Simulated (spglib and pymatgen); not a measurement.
Ce6Mg23Sb: a form to analyse

```yaml
crystal:
  lattice:
    - [0.00000, 7.27267, 7.27267]
    - [7.27267, 0.00000, 7.27267]
    - [7.27267, 7.27267, 0.00000]
  atoms:
    - { symbol: Ce, position: [0.78353, 0.78353, 0.21647] }
    - { symbol: Ce, position: [0.21647, 0.21647, 0.78353] }
    - { symbol: Ce, position: [0.21647, 0.78353, 0.78353] }
    - { symbol: Ce, position: [0.78353, 0.21647, 0.21647] }
    - { symbol: Ce, position: [0.78353, 0.21647, 0.78353] }
    - { symbol: Ce, position: [0.21647, 0.78353, 0.21647] }
    - { symbol: Mg, position: [0.82872, 0.82872, 0.51384] }
    - { symbol: Mg, position: [0.17128, 0.17128, 0.48616] }
    - { symbol: Mg, position: [0.17128, 0.48616, 0.17128] }
    - { symbol: Mg, position: [0.82872, 0.51384, 0.82872] }
    - { symbol: Mg, position: [0.82872, 0.82872, 0.82872] }
    - { symbol: Mg, position: [0.17128, 0.17128, 0.17128] }
    - { symbol: Mg, position: [0.48616, 0.17128, 0.17128] }
    - { symbol: Mg, position: [0.51384, 0.82872, 0.82872] }
    - { symbol: Mg, position: [0.62150, 0.62150, 0.13550] }
    - { symbol: Mg, position: [0.37850, 0.37850, 0.86450] }
    - { symbol: Mg, position: [0.37850, 0.86450, 0.37850] }
    - { symbol: Mg, position: [0.62150, 0.13550, 0.62150] }
    - { symbol: Mg, position: [0.62150, 0.62150, 0.62150] }
    - { symbol: Mg, position: [0.37850, 0.37850, 0.37850] }
    - { symbol: Mg, position: [0.86450, 0.37850, 0.37850] }
    - { symbol: Mg, position: [0.13550, 0.62150, 0.62150] }
    - { symbol: Mg, position: [0.00000, 0.00000, 0.50000] }
    - { symbol: Mg, position: [0.50000, 0.50000, 0.00000] }
    - { symbol: Mg, position: [0.50000, 0.00000, 0.00000] }
    - { symbol: Mg, position: [0.00000, 0.50000, 0.50000] }
    - { symbol: Mg, position: [0.00000, 0.50000, 0.00000] }
    - { symbol: Mg, position: [0.50000, 0.00000, 0.50000] }
    - { symbol: Mg, position: [0.50000, 0.50000, 0.50000] }
    - { symbol: Sb, position: [0.00000, 0.00000, 0.00000] }
```

**Question.** Write the same structure as an XYZ file.

**Answer.** 
```xyz
30
Lattice="0.0000 7.2727 7.2727 7.2727 0.0000 7.2727 7.2727 7.2727 0.0000" Properties=species:S:1:pos:R:3 pbc="T T T"
Ce     7.2727     7.2727    11.3967
Ce     7.2727     7.2727     3.1486
Ce    11.3967     7.2727     7.2727
Ce     3.1486     7.2727     7.2727
Ce     7.2727    11.3967     7.2727
Ce     7.2727     3.1486     7.2727
Mg     9.7640     9.7640    12.0540
Mg     4.7813     4.7813     2.4913
Mg     4.7813     2.4913     4.7813
Mg     9.7640    12.0540     9.7640
Mg    12.0540    12.0540    12.0540
Mg     2.4913     2.4913     2.4913
Mg     2.4913     4.7813     4.7813
Mg    12.0540     9.7640     9.7640
Mg     5.5054     5.5054     9.0399
Mg     9.0399     9.0399     5.5054
Mg     9.0399     5.5054     9.0399
Mg     5.5054     9.0399     5.5054
Mg     9.0399     9.0399     9.0399
Mg     5.5054     5.5054     5.5054
Mg     5.5054     9.0399     9.0399
Mg     9.0399     5.5054     5.5054
Mg     3.6363     3.6363     0.0000
Mg     3.6363     3.6363     7.2727
Mg     0.0000     3.6363     3.6363
Mg     7.2727     3.6363     3.6363
Mg     3.6363     0.0000     3.6363
Mg     3.6363     7.2727     3.6363
Mg     7.2727     7.2727     7.2727
Sb     0.0000     0.0000     0.0000
```

The structure is the DFT-relaxed one (GGA, GGA+U or r2SCAN) of Materials Project entry mp-1192592. Analysis: spglib and pymatgen, 0.01 Å.
